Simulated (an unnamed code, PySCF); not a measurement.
System: H2O (cation, charge +1), doublet: symmetric bend, bond length relaxed. Scanned: H-O-H angle. Other coordinates (O-H bond length) were minimised at B3LYP/def2-TZVP.

Levels: NEVPT4(SD)/cc-pVDZ = FIC NEVPT4(SD) on CASSCF(7,6)/cc-pVDZ, frozen core (unnamed code); UHF/LANL2DZ = unrestricted Hartree-Fock/LANL2DZ (PySCF); FCI/cc-pVDZ = full CI/cc-pVDZ, frozen core (unnamed code).

Energies relative to the lowest point of each profile, in kcal/mol:

| a / ° | NEVPT4(SD)/cc-pVDZ | UHF/LANL2DZ |
|---|---|---|
| 170.64 | 23.9 | 11.6 |
| 156.20 | 18.9 | 8.4 |
| 147.15 | 14.4 | 5.6 |
| 139.12 | 10.1 | 3.1 |
| 133.71 | 7.4 | 1.7 |
| 123.76 | 3.1 | 0.0 |
| 115.76 | 0.8 | 0.1 |
| 100.01 | 0.6 | 5.6 |
| 92.48 | 3.1 | 11.2 |
| 84.55 | 7.8 | 19.4 |
| 75.66 | 15.9 | 31.5 |
| 67.23 | 26.5 | 45.3 |

Q: What does FCI/cc-pVDZ give at the same points?

A: 170.64: 23.6; 156.20: 18.6; 147.15: 14.2; 139.12: 10.0; 133.71: 7.3; 123.76: 3.1; 115.76: 0.8; 100.01: 0.6; 92.48: 3.1; 84.55: 7.9; 75.66: 16.0; 67.23: 26.7 (kcal/mol).
